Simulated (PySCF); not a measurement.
Computed IR spectrum (relative IR intensity) of a molecule C2H5BF2O. Geometry: PBE-D3(BJ)/def2-SVP. Other conformers were not sampled. Calculation: PBE-D3(BJ)/def2-SVP (PySCF). Frequencies are harmonic and unscaled.

| ν (cm⁻¹) | relative intensity |
|---|---|
| 463 | 5.4 |
| 536 | 5.6 |
| 859 | 7.0 |
| 988 | 9.0 |
| 1150 | 12 |
| 1182 | 100 |
| 1197 | 3.3 |
| 1220 | 11 |
| 1376 | 53 |
| 1398 | 10 |
| 1404 | 2.8 |
| 1408 | 92 |
| 1416 | 10 |
| 1448 | 6.8 |
| 2845 | 22 |
| 2865 | 19 |
| 2883 | 23 |
| 2937 | 23 |
| 3064 | 7.6 |

**Question.** Which structure fits?
(A) COCB(F)F
(B) C[C@@H](F)B(O)F
(C) CB(O)C(F)F
(D) OCB(F)CF

**Answer.** A, COCB(F)F
